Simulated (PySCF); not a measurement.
Gas-phase reaction: 2 GaH + Ga₂H₆ + 4 C₂H₆ + 2 N₂ → 4 Ga(CH₃)₂NH₂

Energies from PySCF, thermal terms from the rigid-rotor harmonic-oscillator model, ideal gas at 1 bar. † marks an energy on the PBE0/def2-TZVP geometry and frequencies; other levels use their own. MP2 freezes the core. All species are closed-shell singlets. B3LYP is the form with VWN-RPA correlation. Ga: all electrons, no relativistic terms. GaH, Ga₂H₆, Ga(CH₃)₂NH₂: computed as isolated molecules; such fragments, hydroxides, amides, oligomers or adducts are transient or little studied in the gas. MP2 isn't extrapolated to the basis-set limit.

| level | ΔH°(298 K), kJ |
|---|---|
| B3LYP/def2-TZVP† | -386 |
| MP2/def2-SVP† | -416 |
| PBE/def2-SVP | -445 |
| PBE0/def2-QZVP† | [?] |
| PBE0/def2-TZVP | [?] |
| ωB97X-V/def2-TZVP† | [?] |

Problem. Some entries are withheld; supply them.

Solution. 
- PBE0/def2-QZVP†, ΔH°(298 K), kJ: -532
- PBE0/def2-TZVP, ΔH°(298 K), kJ: -503
- ωB97X-V/def2-TZVP†, ΔH°(298 K), kJ: -487
